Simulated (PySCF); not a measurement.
Gas-phase reaction: 3 Zn + 2 H + C3H7 (i-propyl) → 3 ZnCH3

Computed with PySCF (xtb for GFN2) and rigid-rotor harmonic-oscillator thermochemistry at 1 bar. † marks an energy on the PBE0/def2-TZVP geometry and frequencies; other levels use their own. CCSD(T) freezes the core. Open shells (unrestricted): H (multiplicity 2), C3H7 (i-propyl) (multiplicity 2), ZnCH3 (multiplicity 2); the rest are closed-shell singlets. GFN2 has no spin-polarisation term. B3LYP is the form with VWN-RPA correlation. Zn: all electrons, no relativistic terms. ZnCH3: computed as isolated molecules; such fragments, hydroxides, amides, oligomers or adducts are transient or little studied in the gas. CCSD(T) isn't extrapolated to the basis-set limit. The harmonic model lacks anharmonicity and excited electronic states, which grow with temperature; levels with a mode under 35 cm⁻¹ are left out. Internal rotation in C3H7 (i-propyl) is treated as a harmonic vibration of one conformer, which makes the entropy rough.

ΔH° and ΔS° at 298 K: B3LYP/def2-TZVP† -256 kJ, -243 J/K; CCSD(T)/def2-SVP† -239 kJ, -243 J/K; GFN2-xTB -393 kJ, -232 J/K; HF/def2-TZVP† -181 kJ, -243 J/K; PBE/def2-SVP -300 kJ, -241 J/K.

Q: With the heat capacities included, give log10 K (1 bar) at 600, 800, 1000, 1800, 2500 K from B3LYP/def2-TZVP†, CCSD(T)/def2-SVP†, GFN2-xTB, HF/def2-TZVP†, PBE/def2-SVP.

A: 
```tsv
T (K)	B3LYP/def2-TZVP†	CCSD(T)/def2-SVP†	GFN2-xTB	HF/def2-TZVP†	PBE/def2-SVP
600	9.4	7.9	21.9	2.8	13.3
800	3.6	2.5	13.2	-1.3	6.6
1000	0.0	-0.9	7.9	-3.9	2.4
1800	-6.5	-7.0	-1.7	-8.7	-5.1
2500	-8.9	-9.2	-5.2	-10.5	-7.8
```
